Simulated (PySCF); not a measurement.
Gas-phase reaction: Ge(CH3)4 ⇌ GeH4 + 2 C2H4

Method: PySCF energies (xtb for GFN2) plus ideal-gas RRHO corrections (1 bar). † marks an energy on the PBE0/def2-TZVP geometry and frequencies; other levels use their own. MP2 freezes the core. 6-31G* has spherical d functions here. All species are closed-shell singlets. B3LYP is the form with VWN-RPA correlation. Ge: all electrons, no relativistic terms. MP2 isn't extrapolated to the basis-set limit.

```csv
level,"ΔH°(298 K), kJ"
B3LYP/def2-TZVP†,(withheld)
BLYP/def2-TZVP†,224
GFN2-xTB,206
HF/6-31G*,242
HF/def2-TZVP†,231
M06-2X/def2-TZVP†,(withheld)
MP2/def2-SVP†,303
PBE0/def2-SVP†,(withheld)
r2SCAN/def2-TZVP†,(withheld)
ωB97M-V/def2-TZVP†,305
```

Problem. Fill in the missing entries.

Solution. 
- B3LYP/def2-TZVP†, ΔH°(298 K), kJ: 253
- M06-2X/def2-TZVP†, ΔH°(298 K), kJ: 324
- PBE0/def2-SVP†, ΔH°(298 K), kJ: 315
- r2SCAN/def2-TZVP†, ΔH°(298 K), kJ: 311
